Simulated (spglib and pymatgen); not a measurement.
Space group P2₁ (No. 4); a = 6.289 Å, b = 9.350 Å, c = 6.408 Å, α = γ = 90.00°, β = 91.65°

```json
[
 {"atom": "Ba", "site": "2a", "symmetry": "1", "x": "0.7602", "y": "0.0026", "z": "0.2675"},
 {"atom": "Ho", "site": "2a", "symmetry": "1", "x": "0.2546", "y": "0.7526", "z": "0.2507"},
 {"atom": "Fe", "site": "2a", "symmetry": "1", "x": "0.0045", "y": "0.3684", "z": "0.2676"},
 {"atom": "Fe", "site": "2a", "symmetry": "1", "x": "0.2713", "y": "0.1261", "z": "0.4994"},
 {"atom": "Fe", "site": "2a", "symmetry": "1", "x": "0.2307", "y": "0.1214", "z": "0.0063"},
 {"atom": "Fe", "site": "2a", "symmetry": "1", "x": "0.4779", "y": "0.3579", "z": "0.2179"},
 {"atom": "O", "site": "2a", "symmetry": "1", "x": "0.2361", "y": "0.9911", "z": "0.2508"},
 {"atom": "O", "site": "2a", "symmetry": "1", "x": "0.2388", "y": "0.5015", "z": "0.2586"},
 {"atom": "O", "site": "2a", "symmetry": "1", "x": "0.5453", "y": "0.2269", "z": "0.4542"},
 {"atom": "O", "site": "2a", "symmetry": "1", "x": "0.9502", "y": "0.2318", "z": "0.0494"},
 {"atom": "O", "site": "2a", "symmetry": "1", "x": "0.5562", "y": "0.7763", "z": "0.0637"},
 {"atom": "O", "site": "2a", "symmetry": "1", "x": "0.0326", "y": "0.2747", "z": "0.5355"},
 {"atom": "O", "site": "2a", "symmetry": "1", "x": "0.7545", "y": "0.4896", "z": "0.2539"}
]
```

### Question
Expand the sites to the full conventional cell.

### Answer
26 atoms, in fractional coordinates:

| atom | x | y | z |
|---|---|---|---|
| Ba | 0.2398 | 0.5026 | 0.7325 |
| Ba | 0.7602 | 0.0026 | 0.2675 |
| Ho | 0.2546 | 0.7526 | 0.2507 |
| Ho | 0.7454 | 0.2526 | 0.7493 |
| Fe | 0.0045 | 0.3684 | 0.2676 |
| Fe | 0.9955 | 0.8684 | 0.7324 |
| Fe | 0.2713 | 0.1261 | 0.4994 |
| Fe | 0.7287 | 0.6261 | 0.5006 |
| Fe | 0.2307 | 0.1214 | 0.0063 |
| Fe | 0.7693 | 0.6214 | 0.9937 |
| Fe | 0.4779 | 0.3579 | 0.2179 |
| Fe | 0.5221 | 0.8579 | 0.7821 |
| O | 0.2361 | 0.9911 | 0.2508 |
| O | 0.7639 | 0.4911 | 0.7492 |
| O | 0.2388 | 0.5015 | 0.2586 |
| O | 0.7612 | 0.0015 | 0.7414 |
| O | 0.4547 | 0.7269 | 0.5458 |
| O | 0.5453 | 0.2269 | 0.4542 |
| O | 0.0498 | 0.7318 | 0.9506 |
| O | 0.9502 | 0.2318 | 0.0494 |
| O | 0.4438 | 0.2763 | 0.9363 |
| O | 0.5562 | 0.7763 | 0.0637 |
| O | 0.0326 | 0.2747 | 0.5355 |
| O | 0.9674 | 0.7747 | 0.4645 |
| O | 0.2455 | 0.9896 | 0.7461 |
| O | 0.7545 | 0.4896 | 0.2539 |

Coordinates from mp-1194202 of the Materials Project (computed, not measured). Analysis: spglib and pymatgen, 0.01 Å.
